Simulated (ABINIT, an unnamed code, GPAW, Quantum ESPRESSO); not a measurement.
LiMg (P1, 2 atoms in the cell) computed with different codes at matched settings

Self-consistent single point, at a second geometry (lattice scaled by 0.98). First geometry:

```
LiMg
1.0
    1.54575     0.89244     5.08105
   -1.54575     0.89244     5.08105
    0.00000    -1.78488     5.08105
Li Mg
1 1
Cartesian
 -0.03294  -0.05473  -0.05011
  0.03294   0.05473   7.67169
```

Shared settings, as the unnamed code writes them: kpoints.mp_grid.grid = 9 9 9; scf.occupations.method = gaussian; scf.occupations.width = 0.1 eV. Potentials and cutoffs stand in the table.

```tsv
code	model	ΔF from the first geometry (meV/atom)	pressure (GPa)	largest force (eV/Å)	cutoff
unnamed code	LDA (PW92), PAW files made with PBE	-4.7	0.19	0.218	default
Quantum ESPRESSO	LDA (PZ), GBRV 1.5 ultrasoft (LDA) pseudopotentials	-4.6	0.20	0.219	40 Ry
GPAW	LDA (Perdew-Wang 92), GPAW PAW datasets LDA (gpaw-data 1.0.1)	-4.0	0.30	0.220	850 eV
ABINIT	LDA (PW92), PAW (JTH v2.0 LDA PAW)	-4.1	-0.11	0.217	20 Ha
```

The spread over the programs that give each value: ΔF from the first geometry within 0.7 meV/atom; pressure within 0.41 GPa; largest force within 0.003 eV/Å.

The unnamed code's pressure is given at a fixed set of plane waves, as the other plane-wave codes print theirs. The same LDA comes in different parametrisations, which differ slightly.

The starting cell comes from a database of computed structures (which also holds hypothetical and non-ambient phases and stackings), without a prior relaxation at this level. Its atoms were displaced at random from the sites of space group no. 166. For this run, on top of that: lattice scaled by 0.98.

Left out of this page: Elk (not drawn, or without a comparable value).

Keys are those of the unnamed code.
